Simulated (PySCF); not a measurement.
Gas-phase reaction: C4H10 (n-butane) + 2 CH3CHO (ethanal) ⇌ 2 CH3OCH3 + C4H6 (butadiene)

Energies from PySCF, thermal terms from the rigid-rotor harmonic-oscillator model, ideal gas at 1 bar. 'Table' is the NASA 1993 thermochemical table (part measured, part estimated). † marks an energy on the PBE0/def2-TZVP geometry and frequencies. MP2 freezes the core. All species are closed-shell singlets. MP2 isn't extrapolated to the basis-set limit.

| level | ΔH°(298 K), kJ |
|---|---|
| table | 199.9 |
| HF/def2-TZVP† | 200.5 |
| M06-2X/def2-TZVP† | … |
| MP2/def2-TZVPP† | … |
| PBE/def2-TZVP† | 207.0 |
| LDA/def2-TZVP† | … |
| ωB97M-V/def2-TZVP† | 209.5 |

### Question
Some entries are withheld; supply them.

### Answer

- M06-2X/def2-TZVP†, ΔH°(298 K), kJ: 184.7
- MP2/def2-TZVPP†, ΔH°(298 K), kJ: 214.3
- LDA/def2-TZVP†, ΔH°(298 K), kJ: 195.8
